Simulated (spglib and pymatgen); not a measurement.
Space group I4/mmm (No. 139); a = b = 5.248 Å, c = 10.465 Å, α = β = γ = 90.00°

```json
[
 {"atom": "La", "site": "4d", "symmetry": "-4m2", "x": "0.0000", "y": "0.5000", "z": "0.2500"},
 {"atom": "La", "site": "2b", "symmetry": "4/mmm", "x": "0.0000", "y": "0.0000", "z": "0.5000"},
 {"atom": "Tb", "site": "2a", "symmetry": "4/mmm", "x": "0.0000", "y": "0.0000", "z": "0.0000"}
]
```

Compute the powder pattern for neutron radiation (λ = 1.5401 Å).

Simulated powder pattern, neutron, λ = 1.5401 Å (kinematic, ideal powder, no thermal factors, coherent scattering alone; the 30 strongest lines at most, above 1 %, up to 2θ = 90°):

```csv
2θ (°),d (Å),I/Imax (%),hkl
29.47,3.027,100,(112)
34.13,2.624,38,(200)
34.23,2.616,19,(004)
49.04,1.856,20,(220)
49.12,1.853,40,(204)
58.26,1.582,60,(312)
58.40,1.579,30,(116)
61.17,1.514,28,(224)
71.88,1.312,11,(400)
72.12,1.308,5.6,(008)
79.53,1.204,20,(332)
79.65,1.202,40,(316)
82.02,1.174,19,(420)
82.08,1.173,19,(404)
82.26,1.171,19,(208)
```

Coordinates from mp-1185152 of the Materials Project (computed, not measured). By spglib and pymatgen, symprec 0.01 Å.
